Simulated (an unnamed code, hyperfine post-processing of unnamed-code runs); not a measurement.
# RbGdSe2: working out a paramagnetic 87Rb shift

A spin-polarised calculation (DFT, PBEsol+U, plane-wave PAW, default files (PAW set soft_2), collinear spin, scalar-relativistic; the unnamed code) with all Gd moments parallel (S = 3.5 each) puts a spin density ρ↑ − ρ↓ of -0.08604 e/Å³, counted along the moments, at one Rb nucleus (12 Gd through links of 94° (12) and 168° (6)). Take g = 2, spin-only moments and Θ = 0 K (a pure Curie law); γ/2π of 87Rb is 13.9814 MHz/T.

**Task.** Find the contact field, the hyperfine constant and the contact shift at 320 K and 270 K, supposing that the crystal is a paramagnet with these local moments at both.

1. A spin density ρ_s carries a moment density μB ρ_s, and the contact field is B_c = (2μ₀/3) μB ρ_s. For 1 e/Å³ that is 7.769 T, so B_c = -0.6684 T.

2. With H = A S·I summed over the ions, A = γB_c/(2πS) = 13.9814 × −0.6684 / 3.5 = -2.67 MHz.

3. In a field B0 the paramagnet reaches only a fraction of saturation, M/M_sat = g μB (S + 1) B0 / [3 k_B (T − Θ)]. At 320 K this is 6.2973e-03 per tesla, or 4.44 % at 7.05 T.

4. The shift is that fraction of B_c over B0, so B0 drops out: δ = -0.6684 × 6.2973e-03 × 10⁶ = -4210 ppm at 320 K.

5. At 270 K it scales by (320 − Θ)/(270 − Θ) = 1.185, to -4990 ppm.

6. The sign says that the spin at the nucleus is opposite to the Gd moments, as where spin polarisation outweighs delocalisation. Over this level and the 2 others of the session's ladder with the same moment and an open gap (any hybrids aside), the field runs from -0.668 to -0.127 T. Orbital and pseudocontact parts are not included.

Wall times in the study that this comes from, which may hold more runs than are used here (unnamed code, RbGdSe2, 8 atoms), all on 4 threads of Arm Neoverse V1, shared host:

| run | level | k-mesh | cutoff | runs | wall time |
| --- | --- | --- | --- | --- | --- |
| relaxation of atoms and fields at the nuclei | PBEsol+U, spin-polarised | 5×5×5 | 420 eV | 1 | 74 s |
| SCF and fields at the nuclei | PBEsol+U, spin-polarised | 6×6×6 | 420 eV | 2 | 38 to 71 s each |
| SCF and fields at the nuclei | PBEsol, spin-polarised | 6×6×6 | 260 eV | 1 | 96 s |
| SCF and fields at the nuclei | PBEsol, spin-polarised | 6×6×6 | 420 eV | 1 | 79 s |
| SCF and fields at the nuclei | HSE06, spin-polarised | 4×4×4 | 420 eV | 1 | 6.2 min |
| SCF and fields at the nuclei (altered settings) | LDA+U, spin-polarised | 6×6×6 | 420 eV | 1 | 73 s |
| SCF and fields at the nuclei (altered settings) | PBEsol+U, spin-polarised | 2×2×2 | 420 eV | 1 | 8.5 s |

[Hosts, paths, dates, database ids (printed as entryN), source tags and the programs' standing remarks are cut or masked in the printed files.]
